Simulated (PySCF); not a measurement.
Gas-phase reaction: 3 GeH3F → GeHF3 + 2 GeH3 + 2 H

Energies from PySCF, thermal terms from the rigid-rotor harmonic-oscillator model, ideal gas at 1 bar. † marks an energy on the PBE0/def2-TZVP geometry and frequencies; other levels use their own. 6-31G* has spherical d functions here. Open shells (unrestricted): GeH3 (multiplicity 2), H (multiplicity 2); the rest are closed-shell singlets. B3LYP is the form with VWN-RPA correlation. Ge: all electrons, no relativistic terms. GeHF3, GeH3: computed as isolated molecules; such fragments, hydroxides, amides, oligomers or adducts are transient or little studied in the gas. The harmonic model lacks anharmonicity and excited electronic states, which grow with temperature; levels with a mode under 35 cm⁻¹ are left out.

```csv
level,"ΔE electronic, kJ","ΔH°(298 K), kJ","ΔS°(298 K), J/K","ΔG°(1600 K), kJ"
B3LYP/6-31G*,690,651,228,254
M06-2X/def2-TZVP†,684,644,228,249
PBE/def2-TZVP†,685,645,228,250
PBE0/def2-QZVP†,688,648,228,253
r2SCAN/def2-TZVP†,687,647,228,252
```
ΔH° is lowest at M06-2X/def2-TZVP† and highest at B3LYP/6-31G*. No reference value is set beside these.
